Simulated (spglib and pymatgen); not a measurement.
Given:

```xyz
10
Lattice="0.0000 5.8642 5.8642 5.8642 0.0000 5.8642 5.8642 5.8642 0.0000" Properties=species:S:1:pos:R:3 pbc="T T T"
Ba     8.5903     5.8642     5.8642
Ba     3.1382     5.8642     5.8642
Ba     5.8642     8.5903     5.8642
Ba     5.8642     3.1382     5.8642
Ba     5.8642     5.8642     8.5903
Ba     5.8642     5.8642     3.1382
Tl     2.9321     2.9321     2.9321
Tl     8.7963     8.7963     8.7963
N      5.8642     5.8642     5.8642
Cl     0.0000     0.0000     0.0000
```

Question: What is the symmetry of this crystal? Give space group, standard cell and sites.

Answer: Cubic, point group m-3m, Pearson symbol cF40; the primitive cell holds 10 atoms. Sites, in one of the equivalent choices of origin:

Space group Fm-3m (No. 225); a = 11.7284 Å, b = 11.7284 Å, c = 11.7284 Å, α = 90.00°, β = 90.00°, γ = 90.00°

| atom | site | symmetry | x | y | z |
|---|---|---|---|---|---|
| Ba | 24e | 4m.m | 0.0000 | 0.0000 | 0.2676 |
| Tl | 8c | -43m | 0.2500 | 0.2500 | 0.2500 |
| N | 4b | m-3m | 0.5000 | 0.5000 | 0.5000 |
| Cl | 4a | m-3m | 0.0000 | 0.0000 | 0.0000 |

The structure is the DFT-relaxed one (GGA, GGA+U or r2SCAN) of Materials Project entry mp-989542. Analysis: spglib and pymatgen, 0.01 Å.
